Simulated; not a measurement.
Unnamed-code run on LiMgBN2 (I-4m2, 5 atoms in the cell): self-consistent single point.

Computed with HSE06, default PAW files made with PBE (plane waves; the unnamed code).

```yaml
crystal:
  lattice:
    - [-1.87108, 1.87108, 4.35376]
    - [1.87108, -1.87108, 4.35376]
    - [1.87108, 1.87108, -4.35376]
  atoms:
    - { symbol: Li, position: [0.25000, 0.75000, 0.50000] }
    - { symbol: Mg, position: [0.75000, 0.25000, 0.50000] }
    - { symbol: B, position: [0.50000, 0.50000, 0.00000] }
    - { symbol: N, position: [0.65126, 0.65126, 0.00000] }
    - { symbol: N, position: [0.34874, 0.34874, 0.00000] }
```

Reference input (self-consistent single point, DFT, HSE06, plane waves, default PAW files made with PBE): basis.ecutwfc = 30.9 Ry; kpoints.mp_grid.grid = 6 6 6; hamiltonian.xc = hse06; hamiltonian.pseudopotentials = {kind: paw} (the program's default PAW files); scf.occupations.method = gaussian; scf.occupations.width = 0.0015 Ry. This run's input differs from it in these lines:

Input for the unnamed code:
```diff
@@ -13,3 +13,3 @@
 basis:
-  ecutwfc: 30.9 Ry
+  ecutwfc: 24.6 Ry
 kpoints:
```

Log, with long lists cut:

```
   [... inner SCF lines left out ...]
SCF 1 stopped early in 3 iterations: F = -3056.765852 eV  dr2 = 2.03e-4
Functional: x = pbe(κ = 0.804, μ = 0.2195149727645171) + 0.25 (exact − pbe) at short range (hse, ω = 0.20786987370883472 Å⁻¹), c = pbe(β = 0.06672455060314922); HSE06 as pw.x's `hse` composes it (authors' and Libxc's form: `xc: wpbeh`)
Exchange kernel: α = 0.2500, screened, ω = 0.2079 Å⁻¹, Wigner–Seitz truncation, v(0) = 1046.6649 eV·Å³, q-mesh 6×6×6, nearest image of the exchange supercell L = 22.45 Å, pair-density grid 20×20×20, without the augmentation charges, whose exchange [...]
SCF 2 stopped early in 7 iterations: F = -3057.170913 eV  dr2 = 1.98e-7
hybrid outer 1: dexx = +6.530e-3 eV, tail = 2.54e-5 eV
Exchange kernel: α = 0.2500, screened, ω = 0.2079 Å⁻¹, Wigner–Seitz truncation, v(0) = 1046.6649 eV·Å³, q-mesh 6×6×6, nearest image of the exchange supercell L = 22.45 Å, pair-density grid 20×20×20, without the augmentation charges, whose exchange [...]
SCF 3 converged in 4 iterations: F = -3057.170924 eV  dr2 = 3.16e-10
hybrid outer 2: dexx = +1.845e-7 eV, tail = 9.87e-9 eV, Δε = 2.24e-3 eV (about 6.33e-5 eV left of the loop's levels), ΔF = 3.67e-4 eV/Å (tail 1.44e-4)
hybrid SCF converged: 2 outer / 11 inner (+3 warm-up), last move |dexx| = 1.84e-7 eV, tail = 9.87e-9 eV
Stability not checked (fock_operator)
Free energy (F): -3057.170924 eV
Frozen-core exchange: fock
Internal energy: -3057.170924 eV  (E = F + TS)
E sigma→0 (E₀):  -3057.170924 eV
Fermi energy:    4.669629 eV
--- Forces (eV/Å), atoms counted from 1 ---
  atom   1  Li     0.00000000     0.00000000    -0.00000000
  atom   2  Mg    -0.00000000     0.00000000    -0.00000000
  atom   3  B     -0.00000000     0.00000000     0.00000000
  atom   4  N      0.00000000     0.00000000     0.76472453
  atom   5  N     -0.00000000     0.00000000    -0.76472453
--- Stress (GPa, compression-positive) ---
        2.184637       0.000000      -0.000000
        0.000000       2.184637       0.000000
       -0.000000       0.000000       8.787541
  P = ⅓ Tr σ = 4.3856 GPa (43.856 kbar)
  The stress holds the Pulay correction. Without it, at fixed plane waves, as pw.x and ABINIT print it: P = 0.6274 GPa
```

The run converged, with 14 iterations in all over 3 SCF loops. Against the reference run the free energy rises by 38.2 meV/atom, the pressure goes from 4.27 to 4.39 GPa, the largest force goes from 0.721 to 0.765 eV/Å and the gap on the mesh hardly changes (3.903 to 3.898 eV).

The starting cell comes from a database of computed structures (which also holds hypothetical and non-ambient phases and stackings), without a prior relaxation at this level. Its lattice was rescaled by a random factor within 2.5 % of one. The unnamed code's pressure includes its estimate of the finite-basis (Pulay) stress. Without the estimate this run gives 0.63 GPa. The cutoff lies below the one recommended for these files.

Cost on one core of a shared machine: roughly 60 s.
